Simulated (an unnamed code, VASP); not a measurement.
**GaSn: VASP beside the unnamed code**

Aim: how closely do two programs agree when they are given the same cell, functional and k mesh? The cell is generated by rule, not measured, and may not be a known phase. The structure shown is the end of the unnamed-code relaxation below.

Main program and level: unnamed code; plane waves, with VASP 6.6.1 beside it; PBE.

## 1. Starting point

It takes space group P-6m2 (No. 187, hexagonal). The conventional cell has a = 4.240 Å, b = 4.240 Å, c = 3.358 Å, α = 90.00°, β = 90.00°, γ = 120.00°. Nearest to Ga lie 6 Sn at 2.97 Å. Sn has 6 Ga at 2.97 Å nearest. Farther neighbours are not listed.

## 2. The unnamed code: relaxation, PBE

The unnamed code runs on its default PAW (the set named soft_2) files.

This run makes the geometry at which the two programs are then compared.

The input, input.yaml:

```yaml
crystal:
  lattice:
    - [4.2287310825, -2.9002e-06, 0.0]
    - [-2.1143630296, 3.6621899933, 0.0]
    - [0.0, 0.0, 3.3748761577]
  atoms:
    - { symbol: Ga, position: [0.0, 0.0, 0.0] }
    - { symbol: Sn, position: [0.3333333333, 0.6666666667, 0.5] }
kpoints:
  mp_grid: { grid: [12, 12, 12] }
hamiltonian:
  xc: pbe
scf:
  occupations: { method: methfessel_paxton, width: 0.2 }
output:
  forces: true
  stress: true
  eigenvalues: true
relax:
  adjacent_minimum: "off"
  f_tol: 0.001
  max_steps: 60
  cell: { stress_tol: 0.01, fix: [volume] }
```

Command:

```console
$ dft run input.yaml --threads 4 --pin off --max-ram 8192MiB --backend cpu --events-out ev --progress --plain --runs-dir out
```

Numbers of over 12 decimals in the logs are rounded to 6 here.

The program printed:

```text
Engine: dft, aarch64-unknown-linux-gnu
Pseudopotentials: kind: paw
Pseudopotential: Ga, paw, valence charge 13, recommended cutoff 420 eV (normal), Ga.paw
Pseudopotential: Sn, paw, valence charge 14, recommended cutoff 420 eV (normal), Sn.paw
Functional definition: PBE
  parameter kappa = 0.804
  parameter beta = 0.066725
  exchange = pbe_x(kappa = kappa, mu = beta*pi^2/3)
  correlation = pbe_c(beta = beta)
Crystal: 2 atoms, lattice volume = 52.265 Å³
Basis set: ecut = 420 eV, 1001 PW (Γ), exchange–correlation on 60×60×48 points (8 copies of the dense FFT grid, shifted against one another)
Bands: 18, of which v1, the nominal top of the filled ones, is band 14 counted from 1 (13 counted from 0)
Symmetry: 12 space group operations
Space group: P-6m2 (ITA 187), of the structure as read, at distance tolerance 3.7e-5 Å
k-points: 133 of 1728 (time reversal used)
Non-local potential: Ga, projectors of the file, l = 0: 2, l = 1: 2, l = 2: 3, l = 3: 1
Non-local potential: Sn, projectors of the file, l = 0: 2, l = 1: 2, l = 2: 2, l = 3: 2
PAW form: soft (Blöchl's): semilocal exchange-correlation on the pseudo side does not see the compensation charge
PAW one-centre angular grid: Ga, 590 points (default); XC on 64 Gauss nodes
PAW one-centre angular grid: Sn, 590 points (default); XC on 64 Gauss nodes
Initial density: superposition of atomic densities (neutral atoms: chi_scale 0, normalization atom), corrected by the library's trained network
Initial wavefunctions: pseudopotential atomic-orbital guess
Functional: x = pbe(κ = 0.804, μ = 0.219515), c = pbe(β = 0.066725)
SCF iter   1: F=—  HF=-9807.034715 eV  |F-HF|=—  |Δ(HF+E_count)|=         —  Δρ=1.70e-3  dr2=1.06e-3  ethr=1.77e-3  ⟨swp⟩=5.1  Hψ=11023  notcnv=0
preconditioner: auto → LDOS  [metal: Δε(μ)=0.034 eV  Ē_g=18.614 eV  σ=0.200 eV  W_gap=0.14  n_scr=8 (ndim 8)  ℏωp=26.7 eV  f_vac=0.012  D(μ)=1.18/eV (n_scr^D=8)  β→1.0]
SCF iter   2: F=—  HF=-9807.034136 eV  |F-HF|=—  |Δ(HF+E_count)|=   5.78e-4  S|Δr|=    0.00e0  Δρ=5.75e-4  dr2=1.21e-4  ethr=3.91e-6  ⟨swp⟩=2.0  Hψ=5245  notcnv=0
SCF iter   3: F=—  HF=-9807.034131 eV  |F-HF|=—  |Δ(HF+E_count)|=   5.29e-6  S|Δr|=    0.00e0  Δρ=3.87e-4  dr2=4.96e-5  ethr=4.47e-7  ⟨swp⟩=2.0  Hψ=4142  notcnv=0
SCF iter   4: F=—  HF=-9807.034094 eV  |F-HF|=—  |Δ(HF+E_count)|=   3.70e-5  S|Δr|=    0.00e0  Δρ=8.10e-5  dr2=2.01e-6  ethr=1.84e-7  ⟨swp⟩=2.0  Hψ=4138  notcnv=0
SCF iter   5: F=—  HF=-9807.034094 eV  |F-HF|=—  |Δ(HF+E_count)|=   5.88e-7  S|Δr|=    0.00e0  Δρ=3.23e-5  dr2=4.16e-7  ethr=7.44e-9  ⟨swp⟩=2.0  Hψ=3476  notcnv=0
SCF iter   6: F=-9807.034094 eV  HF=-9807.034094 eV  |F-HF|=1.59e-8  |Δ(HF+E_count)|=   4.85e-8  S|Δr|=    0.00e0  Δρ=9.47e-6  dr2=3.80e-8  ethr=3.70e-10  ⟨swp⟩=6.5  Hψ=10721  notcnv=0
SCF 1 converged in 6 iterations: F = -9807.034094 eV  dr2 = 3.80e-8
  greatest PAW one-centre occupation: 0.995 electrons in one spin orbital (limit 2), on the Ga atom at site 0 (counted from 0), in its partial waves of l = 2
relax step   1: F+E_penalty+E_count = -9807.03409355 eV  Δ(F+E_penalty+E_count) = +0.000e0 eV  max|allowed force component| = 7.401e-17 eV/Å  Δτ_max = 0.0000 Å  P = -0.625 GPa  Ω = 52.265 Å³  fix = [volume]  reactions: volume -0.625 GPa  (6 SCF iters, dr2 threshold 1.00e-7 eV, accepted)
[...]
relax step   2: F+E_penalty+E_count = -9807.03416694 eV  Δ(F+E_penalty+E_count) = -7.338e-5 eV  max|allowed force component| = 4.163e-17 eV/Å  Δτ_max = 0.0000 Å  P = -0.608 GPa  Ω = 52.265 Å³  energy of the carried Pulay correction = +1.423e-6 eV  fix = [volume]  reactions: volume -0.608 GPa  (4 SCF iters, dr2 threshold 2.80e-8 eV, accepted)
[...]
relax step   3: F+E_penalty+E_count = -9807.03423245 eV  Δ(F+E_penalty+E_count) = -6.551e-5 eV  max|allowed force component| = 7.864e-17 eV/Å  Δτ_max = 0.0000 Å  P = -0.557 GPa  Ω = 52.265 Å³  energy of the carried Pulay correction = +5.041e-6 eV  fix = [volume]  reactions: volume -0.557 GPa  (5 SCF iters, dr2 threshold 1.44e-8 eV, accepted)
[...]
relax step   4: F+E_penalty+E_count = -9807.03423468 eV  Δ(F+E_penalty+E_count) = -2.226e-6 eV  max|allowed force component| = 1.573e-16 eV/Å  Δτ_max = 0.0000 Å  P = -0.564 GPa  Ω = 52.265 Å³  energy of the carried Pulay correction = +4.537e-6 eV  fix = [volume]  reactions: volume -0.564 GPa  (5 SCF iters, dr2 threshold 6.78e-10 eV, accepted)
[...]
relax step   5: F+E_penalty+E_count = -9807.03422651 eV  Δ(F+E_penalty+E_count) = +8.169e-6 eV  max|allowed force component| = 1.295e-16 eV/Å  Δτ_max = 0.0000 Å  P = -0.564 GPa  Ω = 52.265 Å³  fix = [volume]  reactions: volume -0.564 GPa  stress off target by 2.75e-3 GPa on what of the cell is left free  SCF on the basis re-selected at this cell (its energy is not comparable with the rows above)  (6 SCF iters)
basis re-selected at this cell: Δ(F+E_penalty+E_count) = +8.169e-6 eV, ΔP = +0.000 GPa vs the last step (what re-selecting the basis moved, of the pressure what is left beyond the Pulay correction that the steps carried, after the strain that the cell walked since its last selection, with what the two solves' SCF thresholds leave and, on support functions, any second-order correction that the steps lacked; it is no m [...]
SCF converged after 6 iterations
Stability not checked: this state was not tested for a lower state beside it, because cold or Methfessel-Paxton smearing, or corrected tetrahedra, fill the levels in a way that the test cannot read (fill_not_monotonic; see scf.lower_state_search)
Free energy (F): -9807.034227 eV
Harris-Foulkes:  -9807.034227 eV  (|F-HF|=0.00e0)
Internal energy: -9807.033229 eV  (E = F + TS)
E sigma→0 (E₀):  -9807.033977 eV
Entropy (-TS):   -0.000997 eV (-0.499 meV/atom)
Fermi energy:    8.556735 eV
--- Per-component energies (eV) ---
  E_band       = -160.396111
  E_kinetic    = 300.242028
  E_local      = -2956.269277  (includes V_loc(G=0)·N_el)
  E_nonlocal   = 389.646546
  E_hartree    = 1509.841948
  E_xc         = -451.376495
  E_vxc        = -153.368310  (∫ρ·V_xc dr)
  E_paw        = -6121.464988  (= ΣΔE_a)
  E_vpaw       = -760.330900  (= ΣTr[D̂ρ^β])
  E_aug_tail   = -0.000102  (compensation charges beyond the density's cutoff)
  E_ewald      = -2477.652889
  E_smearing   = -0.000997  (= −TS)
  E_closure    = 0.000000  (closes the sum)
  Σ components = -9807.034227   (vs F -9807.034227, Δ=0.00e0)
--- Forces (eV/Å), atoms counted from 1 ---
  atom   1  Ga     0.00000000     0.00000000    -0.00000000
  atom   2  Sn    -0.00000000    -0.00000000     0.00000000
  max |Σ_I F_I| component: 7.40e-17 eV/Å
--- Stress (GPa, compression-positive) ---
       -0.565548      -0.000000       0.000000
       -0.000000      -0.565548       0.000000
        0.000000       0.000000      -0.561419
  P = ⅓ Tr σ = -0.5642 GPa (-5.642 kbar)
--- Band table (eV; the first three rows and the last of 133) ---
  k-point 0: bands = [... 10 lower, -1.9224, 8.0394, 8.5967, 8.5967, 11.0186, 12.0720, 12.0720, 14.6597]
  k-point 1: bands = [... 10 lower, -1.8269, 7.9025, 8.6987, 8.6987, 10.3020, 12.1387, 12.1387, 14.8439]
  k-point 2: bands = [... 10 lower, -1.5394, 7.1507, 9.0010, 9.0010, 9.6124, 12.3260, 12.3260, 15.0985]
  k-point 132: bands = [... 10 lower, 3.3794, 4.4716, 5.2393, 5.6798, 8.2777, 8.8918, 16.3201, 16.4258]
--- Relaxed structure (4 steps of the walk, 4 accepted, 1 SCFs on fresh bases) ---
  F+E_penalty+E_count = -9807.03422651 eV   max|allowed force component| = 1.295e-16 eV/Å   (the final SCF, on the basis selected at the relaxed cell)
  cell:  # Å, volume = 52.2647 Å³
    - [4.239615, -2.907666650154187e-6, -2.0088442670310176e-19]
    - [-2.119805, 3.671616, 1.0044209403653782e-19]
    - [-1.603223399427848e-19, 0, 3.357570]
  atoms:
    - { symbol: Ga, position: [0, -2.775557561562892e-17, 0] }
    - { symbol: Sn, position: [0.333333, 0.666667, 0.500000] }
```

Run time: 16 s. Hardware: 4 threads of Arm Neoverse V2, shared host; peak memory 0.49 GiB.

In the SCF lines HF is the Harris–Foulkes energy and dr2 the Hartree energy of the density residual, in eV; the loop may stop once dr2 is under the threshold and the program's other checks hold. Hψ counts applications of the Hamiltonian.

## 3. VASP: single point, PBE, pair 1

The same cell, functional, mesh and smearing now go to VASP, with its own data sets.

Lines of VASP's logs that name or quote its potential files are left out.

The input, INCAR:

```
SYSTEM = GaSn
PREC = Accurate
ENCUT = 500
EDIFF = 1E-06
NELM = 120
ISMEAR = 1
SIGMA = 0.2
LREAL = .FALSE.
ALGO = Normal
GGA = PE
NBANDS = 19
LORBIT = 11
LWAVE = .FALSE.
LCHARG = .FALSE.
ISIF = 2
LASPH = .TRUE.
GGA_COMPAT = .FALSE.
KPAR = 2
```

The input, POSCAR:

```
GaSn
1.0
    4.2396154383     -0.0000029077      0.0000000000
   -2.1198052010      3.6716161257      0.0000000000
    0.0000000000      0.0000000000      3.3575697766
Ga Sn
1 1
Direct
    0.0000000000      0.0000000000      0.0000000000
    0.3333333333      0.6666666667      0.5000000000
```

The input, KPOINTS:

```
Automatic mesh
0
Gamma
12 12 12
0 0 0
```

PAW data sets: Ga_d and Sn_d (PBE family, release 64).

Command:

```console
$ mpirun -np 2 vasp_std
```

The program printed:

```text
[banner, memory and clock lines left out]
running    2 mpi-ranks, on    1 nodes
 distrk:  each k-point on    1 cores,    2 groups
 distr:  one band on    1 cores,    1 groups

 POSCAR found type information on POSCAR GaSn
 POSCAR found :  2 types and       2 ions
 LDA part: xc-table for (Slater+PW92), standard interpolation
 POSCAR, INCAR and KPOINTS ok, starting setup
 FFT: planning ... GRIDC
 FFT: planning ... GRID_SOFT
 FFT: planning ... GRID
 WAVECAR not read
 entering main loop
       N       E                     dE             d eps       ncg     rms          rms(c)
DAV:   1     0.165012161521E+03    0.16501E+03   -0.14053E+04  5196   0.225E+03
DAV:   2     0.934988822262E+01   -0.15566E+03   -0.15321E+03  5092   0.411E+02
DAV:   3    -0.617856649887E+01   -0.15528E+02   -0.15427E+02  5783   0.122E+02
DAV:   4    -0.657703382310E+01   -0.39847E+00   -0.39818E+00  5857   0.209E+01
DAV:   5    -0.658905729533E+01   -0.12023E-01   -0.12023E-01  6345   0.357E+00    0.184E+00
DAV:   6    -0.656425254672E+01    0.24805E-01   -0.45805E-02  6510   0.326E+00    0.102E+00
DAV:   7    -0.655724630581E+01    0.70062E-02   -0.21213E-02  6703   0.195E+00    0.165E-01
DAV:   8    -0.655716424226E+01    0.82064E-04   -0.28166E-03  5555   0.691E-01    0.416E-02
DAV:   9    -0.655723860563E+01   -0.74363E-04   -0.22364E-04  6609   0.172E-01    0.186E-02
DAV:  10    -0.655724987545E+01   -0.11270E-04   -0.20695E-05  5778   0.402E-02    0.329E-03
DAV:  11    -0.655725008947E+01   -0.21402E-06   -0.26394E-06  4831   0.206E-02
   1 F= -.65572501E+01 E0= -.65569165E+01  d E =-.100065E-02
```

OUTCAR, selected parts (step 3):

```text
ion  position               nearest neighbor table
   1  0.000  0.000  0.000-   2 2.97   2 2.97   2 2.97   2 2.97   2 2.97   2 2.97
   2  0.333  0.667  0.500-   1 2.97   1 2.97   1 2.97   1 2.97   1 2.97   1 2.97

  LATTYP: Found a hexagonal cell.
 ALAT       =     4.2396154383
 C/A-ratio  =     0.7919514931

 Subroutine GETGRP returns: Found 12 space group operations
 (whereof 12 operations were pure point group operations)

The static configuration has the point symmetry D_3h.

 Found    133 irreducible k-points:

   k-points           NKPTS =    133   k-points in BZ     NKDIM =    133   number of bands    NBANDS=     19

   dimension x,y,z NGX =    32 NGY =   32 NGZ =   24
   dimension x,y,z NGXF=    64 NGYF=   64 NGZF=   48

   ENCUT  =  500.0 eV  36.75 Ry    6.06 a.u.   7.73  7.73  6.12*2*pi/ulx,y,z

   NELECT =      27.0000    total number of electrons

 k-points in reciprocal lattice and weights: Automatic mesh
   0.00000000  0.00000000  0.00000000       0.001
   0.08333333  0.00000000  0.00000000       0.003
   0.16666667  0.00000000  0.00000000       0.003
   0.25000000  0.00000000  0.00000000       0.003
   0.33333333  0.00000000  0.00000000       0.003
   0.41666667  0.00000000  0.00000000       0.003
   0.50000000  0.00000000  0.00000000       0.002
   0.08333333  0.08333333  0.00000000       0.003
   0.16666667  0.08333333  0.00000000       0.007
[...]
0.33333333  0.25000000  0.50000000       0.007
   0.33333333  0.33333333  0.50000000       0.001

 average (electrostatic) potential at core
       1 -64.7688       2-101.3716

 E-fermi :   5.6123

 k-point     1 :       0.0000    0.0000    0.0000
  band No.  band energies     occupation
    ...
     10      -9.1517      2.00000
     11      -4.8668      2.00000
     12       5.0937      2.00151
     13       5.6525      0.66715
     14       5.6525      0.66715
     15       8.0755     -0.00000
     16       9.1281     -0.00000
     17       9.1281     -0.00000
     18      11.7189      0.00000
     19      11.9540      0.00000

 k-point     2 :       0.0833    0.0000    0.0000
  band No.  band energies     occupation
    ...
      9      -9.1522      2.00000
     10      -9.1516      2.00000
     11      -4.7937      2.00000
     12       4.0410      2.00000
     13       5.4610      1.95625
     14       6.5009     -0.00000
     15       8.1533     -0.00000
     16       9.0164     -0.00000
     17       9.4587     -0.00000
     18      11.9105      0.00000
    ...

 k-point     3 :       0.1667    0.0000    0.0000
  band No.  band energies     occupation
    ...
      9      -9.1538      2.00000
     10      -9.1515      2.00000
     11      -4.5758      2.00000
     12       2.7341      2.00000
     13       5.0441      2.00044
     14       6.9197     -0.00000
     15       8.3836     -0.00000
     16       9.3348     -0.00000
     17      10.2897      0.00000
     18      12.2182      0.00000
    ...

  Total       -0.1812104     -0.1812104     -0.1796765     -0.0000000      0.0000000      0.0000000
  in kB       -5.5550128     -5.5550128     -5.5079900     -0.0000000      0.0000000      0.0000000
  external PRESSURE =      -5.5393385 kB  Pullay stress =       0.0000000 kB

  energy-cutoff  :      500.00
  volume of cell :       52.26
      direct lattice vectors                 reciprocal lattice vectors
     4.239615438 -0.000002908  0.000000000     0.235870543  0.136179706  0.000000000
    -2.119805201  3.671616126  0.000000000     0.000000187  0.272359735  0.000000000
     0.000000000  0.000000000  3.357569777     0.000000000  0.000000000  0.297834466

 POSITION                                       TOTAL-FORCE (eV/Angst)
 -----------------------------------------------------------------------------------
      0.00000      0.00000      0.00000        -0.000000      0.000000      0.000000
      0.00000      2.44774      1.67878         0.000000     -0.000000      0.000000
 -----------------------------------------------------------------------------------
    total drift:                                0.000000     -0.000000     -0.000000

  FREE ENERGIE OF THE ION-ELECTRON SYSTEM (eV)
  ---------------------------------------------------
  free  energy   TOTEN  =        -6.5572500895 eV

  energy  without entropy=       -6.5562494392  energy(sigma->0) =       -6.55691654

 total charge
# of ion       s       p       d       tot
------------------------------------------
    1        1.016   0.558   9.944  11.518
    2        1.247   0.973   9.973  12.193
--------------------------------------------------
tot          2.263   1.531  19.917  23.711

[... 3 further parts left out ...]
```

The run ends at a pressure of -0.55 GPa.

## 4. Side by side

Known differences besides the potentials themselves: the cutoff is 420 eV in the unnamed code and 500 eV in VASP; the unnamed code's pressure holds a Pulay correction, VASP's none. Total energies have different zeros and are not compared.

Both answers:

```csv
quantity,unnamed code,VASP,difference
pressure (GPa),-0.56,-0.55,-0.01
```

## 5. The unnamed code: relaxation, PBE

This run makes the geometry at which the two programs are then compared. The cell compared in this pair holds 53.04 Å³, against 52.26 Å³ for the pair before.

The structure compared here is the end of the unnamed-code relaxation.

Changes to input.yaml since step 2:

```diff
@@ -2,5 +2,5 @@
   lattice:
-    - [4.2287310825, -2.9002e-06, 0.0]
-    - [-2.1143630296, 3.6621899933, 0.0]
-    - [0.0, 0.0, 3.3748761577]
+    - [4.2494604877, -2.9144e-06, 0.0]
+    - [-2.1247277199, 3.6801421919, 0.0]
+    - [0.0, 0.0, 3.3914199327]
   atoms:
```

Command:

```console
$ dft run input.yaml --threads 4 --pin off --max-ram 8192MiB --backend cpu --events-out ev --progress --plain --runs-dir out
```

The program printed:

```text
[...]
Crystal: 2 atoms, lattice volume = 53.037 Å³
Basis set: ecut = 420 eV, 1013 PW (Γ), exchange–correlation on 60×60×48 points (8 copies of the dense FFT grid, shifted against one another)
Bands: 18, of which v1, the nominal top of the filled ones, is band 14 counted from 1 (13 counted from 0)
Symmetry: 12 space group operations
[...]
k-point 132: bands = [... 10 lower, 3.2046, 4.3095, 5.0951, 5.5538, 8.1493, 8.7622, 15.9912, 16.0799]
--- Relaxed structure (4 steps of the walk, 4 accepted, 1 SCFs on fresh bases) ---
[...]
cell:  # Å, volume = 53.0371 Å³
    - [4.274194, -2.931366468255141e-6, 0.0]
    - [-2.137095, 3.701562, 0.0]
    - [0.0, 0.0, 3.352283]
  atoms:
    - { symbol: Ga, position: [0, -2.775557561562891e-17, 0.0] }
    - { symbol: Sn, position: [0.333333, 0.666667, 0.500000] }
[key lines of the parts left out:]
SCF converged after 7 iterations
Free energy (F): -9807.030285 eV
Fermi energy:    8.385452 eV
P = ⅓ Tr σ = -1.0542 GPa (-10.542 kbar)
```

Run time: 16 s. Hardware: 4 threads of Arm Neoverse V2, shared host; peak memory 0.49 GiB.

## 6. VASP: single point, PBE, pair 2

The same cell, functional, mesh and smearing now go to VASP, with its own data sets.

INCAR is that of step 3.

The input, POSCAR:

```
GaSn
1.0
    4.2741944321     -0.0000029314      0.0000000000
   -2.1370946774      3.7015624246      0.0000000000
    0.0000000000      0.0000000000      3.3522825067
Ga Sn
1 1
Direct
    0.0000000000      0.0000000000      0.0000000000
    0.3333333333      0.6666666667      0.5000000000
```

KPOINTS is that of step 3.

Command:

```console
$ mpirun -np 2 vasp_std
```

The program printed:

```text
[... set-up lines as in an earlier step ...]
 entering main loop
       N       E                     dE             d eps       ncg     rms          rms(c)
DAV:   1     0.164911527496E+03    0.16491E+03   -0.14045E+04  5209   0.222E+03
DAV:   2     0.938061799863E+01   -0.15553E+03   -0.15293E+03  5098   0.412E+02
DAV:   3    -0.616911730907E+01   -0.15550E+02   -0.15458E+02  5736   0.122E+02
DAV:   4    -0.657176503107E+01   -0.40265E+00   -0.40238E+00  5764   0.211E+01
[...]
DAV:   9    -0.655345531791E+01   -0.76536E-04   -0.22567E-04  6650   0.171E-01    0.182E-02
DAV:  10    -0.655346747703E+01   -0.12159E-04   -0.20492E-05  5728   0.394E-02    0.358E-03
DAV:  11    -0.655346796070E+01   -0.48367E-06   -0.28236E-06  4733   0.197E-02
   1 F= -.65534680E+01 E0= -.65530110E+01  d E =-.137092E-02
```

(Continued in part 2 of 2.)

[Lines on the potential files, build, host, timing and source positions are cut from VASP's logs without a mark.]

[Logs are printed without paths, hosts, clocks, repeated set-up lines and the standing remarks that a program may print on its own settings, such as how far it seeks lower states.]

[Hosts, paths, dates, database ids (printed as entryN), source tags and the programs' standing remarks are cut or masked in the printed files.]

[VASP runs that did not converge can be left out without a line of their own.]
